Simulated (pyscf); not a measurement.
O=Ta(OH)(OH)–OH + ammonia (NH₃) → H₂N–Ta(=O)(OH)–OH + water (H₂O), a four-centre exchange (singlet surface; O–Ta, H–N broken, N–Ta, H–O formed). Single points on ωB97X-D3(BJ)/def2-SVP structures (PySCF, gas phase). Energies in kcal/mol from the separated reactants.

Small-basis levels: PySCF, no dispersion term, spherical d functions. AM1 to PM7: differences of heats of formation from MOPAC, which are fitted to 298 K values and so differ in kind from electronic energies by zero-point and thermal terms. GFN2-xTB: tblite. Cost: rough CPU time at the saddle relative to B3LYP/6-31G*+LANL2DZ, from one job on a shared machine.

```tsv
level	barrier	reaction energy	cost
HF/6-31G*+LANL2DZ	20.4	+14.4	0.1
MP2/6-31G*+LANL2DZ	9.9	+15.5	0.1
BP86/6-31G*+LANL2DZ	6.5	+14.3	2
PBE/6-31G*+LANL2DZ	4.7	+14.3	2
B3LYP/LANL2DZ	3.0	+10.9	0.8
B3LYP/6-31G*+LANL2DZ	9.9	+14.8	1
M06-2X/6-31G*+LANL2DZ	3.2	+12.2	2
PBE/def2-SVP	2.5	+13.7	2
B3LYP/def2-SVP	7.3	+14.2	1
GFN2-xTB	10.7	+13.8	–
PM6	31.1	+27.4	–
PM7	24.2	+1.6	–
ωB97M-D3(BJ)/def2-TZVP	10.5	+12.1	–
```

Against the last row the barrier runs from -7.9 (PBE/def2-SVP) to +20.7 kcal/mol (PM6). ωB97M-D3(BJ)/def2-TZVP has limits of its own. On the reactant side the descent ends in an adduct with a N–Ta contact (not fully relaxed), 19.1 kcal/mol under the separated species and 27.1 kcal/mol under the saddle at ωB97X-D3(BJ)/def2-TZVP. On the product side the descent ends in an adduct with a O–Ta contact, 10.2 kcal/mol under the separated species and 6.7 kcal/mol under the saddle at ωB97X-D3(BJ)/def2-TZVP. At ωB97M-D3(BJ) the saddle lies under the separated products, which points to a path from their complex (located at ωB97X-D3(BJ) alone), and parting the products costs more than the saddle. What is counted as formed (N–Ta) is already present as a longer contact in the reactant adduct; forming that adduct is a step of its own. What is counted as broken (O–Ta) persists as a longer contact in the product adduct; parting that adduct is a step of its own. At ωB97X-D3(BJ)/def2-TZVP the barrier from the zero used here is 8.0 kcal/mol. One saddle was located; it need not be the lowest between these sides. In the def2 sets elements past Kr carry core potentials, without spin-orbit coupling.
